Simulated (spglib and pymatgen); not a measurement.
Simulated powder pattern, Cu Kα1, λ = 1.54056 Å (kinematic, ideal powder, no thermal factors, no anomalous dispersion; the 14 strongest lines at most, above 1 %, up to 2θ = 90°):

```csv
2θ (°),I/Imax (%)
18.79,1.3
26.70,1.2
32.85,100
38.11,50
55.00,34
65.56,39
68.87,11
81.53,5.3
```

Question: Pick the candidate that matches the pattern.
A. EuIn3, Pm-3m (No. 221), a = b = c = 4.7185 Å, α = β = γ = 90.00°
B. InBi, F-43m (No. 216), a = b = c = 6.7671 Å, α = β = γ = 90.00°
C. EuIn4, C2/m (No. 12), a = 12.4978 Å, b = 4.9436 Å, c = 9.7862 Å, α = γ = 90.00°, β = 112.78°
D. InSe, C2/m (No. 12), a = 11.6528 Å, b = 4.1093 Å, c = 5.0730 Å, α = γ = 90.00°, β = 109.86°

Answer: A, EuIn3, Pm-3m (No. 221), a = b = c = 4.7185 Å, α = β = γ = 90.00°

Other candidates: EuIn4, DFT-relaxed, Materials Project mp-638253; InBi, DFT-relaxed, Materials Project mp-1001833; InSe, DFT-relaxed, Materials Project mp-21405.

Structure: Materials Project mp-1184378, relaxed with DFT. (spglib and pymatgen; tolerance 0.01 Å.)
